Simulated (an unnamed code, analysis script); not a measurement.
## Easy axis and orbital moments of BaFeO3: cost of one run

unnamed code; unnamed-code DFT on spinors with self-consistent spin-orbit coupling, moments typed along an axis; PBE+U, PAW set soft_1; PAW set soft_1. The cell holds 5 atoms.

The database entry behind the starting cell differs from later determinations by our own check (an axis about 1.3 % long against later determinations), so it need not match the best structure at ambient conditions.

The input, input.yaml:

```yaml
crystal:
  lattice:
    - [4.02, 0.0, 0.0]
    - [0.0, 4.02, 0.0]
    - [0.0, 0.0, 4.02]
  atoms:
    - { symbol: Ba, position: [0.0, 0.0, 0.0] }
    - { symbol: Fe, position: [0.5, 0.5, 0.5], spin: 3.75, spin_axis: [0.0, 0.0, 1.0] }
    - { symbol: O, position: [0.5, 0.5, 0.0] }
    - { symbol: O, position: [0.0, 0.5, 0.5] }
    - { symbol: O, position: [0.5, 0.0, 0.5] }
kpoints:
  mp_grid: { grid: [12, 12, 12] }
hamiltonian:
  xc: pbe
  hubbard:
    projectors: ortho-atomic
    sites: [{ species: Fe, l: d, u_eff: 5.85 }]
  pseudopotentials: { kind: paw_fr, paw: { folder: soft_1 } }
scf:
  occupations: { method: fermi_dirac, width: 0.05 }
  max_iter: 120
  convergence: { dr2_threshold: 1.0e-08 }
basis:
  ecutwfc: 420.0
magnetization:
  noncollinear: true
  spin_orbit: true
output:
  hubbard: { sites: [{ species: Fe, l: d }] }
```

Command:

```bash
$ dft run input.yaml --threads 1 --pin off --max-ram 2048MiB --backend cpu --events-out ev --progress --plain --runs-dir out
```

For reference, a run of the same kind (5 atoms, 19 k-points, 54 bands, 1,309 plane waves and two-component spinors; 17 SCF cycles) took 41 s and 0.62 GiB on the same hardware.

What time and memory should one allow on 1 thread of Arm Neoverse V2, shared host?

A cutoff of 420 eV is a sphere of radius 10.5 Å⁻¹, so a cell of 65 Å³ holds about V·G³/6π² = 1,270 plane waves. Symmetry cuts the 12×12×12 mesh from 1728 to 196 points. The run has 196 k-points, 54 bands, 1,309 plane waves and two-component spinors. Taking the work of a cycle as k-points × spins × bands × plane waves, that is 10 times the reference, or 7.1 min at the reference's 17 cycles. The run needed 20 SCF cycles, which makes it about 8.4 min. One copy of the wavefunctions takes 0.41 GiB at 16 bytes a coefficient, against 0.04 GiB in the reference; grids, projectors and work arrays come on top. Measured: about 6.6 min, with a peak of 1.8 GiB. The run was quicker than this simple count says.

[Logs and program files are shortened in this print: banners, set-up blocks, solver, clock and traceback lines can be left out without a mark of their own.]

[Logs are printed without paths, hosts, clocks, repeated set-up lines and the standing remarks that a program may print on its own settings, such as how far it seeks lower states.]

[Hosts, paths, dates, database ids (printed as entryN), source tags and the programs' standing remarks are cut or masked in the printed files.]
